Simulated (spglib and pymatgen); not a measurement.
Simulated powder pattern, Fe Kα, λ = 1.93735 Å (kinematic, ideal powder, no thermal factors, no anomalous dispersion; the 14 strongest lines at most, above 1 %, up to 2θ = 90°):

```
2θ (°)  I/Imax (%)
------  ----------
45.18           20
46.22           81
46.95           21
54.07          100
54.72           48
55.11           43
55.24           85
56.64           35
58.15           38
67.20          1.1
84.17           16
85.12          8.1
86.39          6.8
86.72           15
```

Which structure gives this pattern?
(A) ZrFeAs, Pnma (No. 62), a = 6.5211 Å, b = 3.9109 Å, c = 7.3451 Å, α = β = γ = 90.00°
(B) Zr2FeS4, Cm (No. 8), a = 13.4578 Å, b = 3.6972 Å, c = 6.3342 Å, α = γ = 90.00°, β = 117.93°
(C) ZrFeCo, Imma (No. 74), a = 4.8634 Å, b = 5.0430 Å, c = 6.9606 Å, α = β = γ = 90.00°
(D) Zr4CoNi, I422 (No. 97), a = b = 6.3766 Å, c = 5.3743 Å, α = β = γ = 90.00°

C, ZrFeCo, Imma (No. 74), a = 4.8634 Å, b = 5.0430 Å, c = 6.9606 Å, α = β = γ = 90.00°

Other candidates: Zr4CoNi, DFT-relaxed, Materials Project mp-1215379; ZrFeAs, DFT-relaxed, Materials Project mp-1207418; Zr2FeS4, DFT-relaxed, Materials Project mp-1215638.

Coordinates from mp-1215271 of the Materials Project (computed, not measured). By spglib and pymatgen, symprec 0.01 Å.
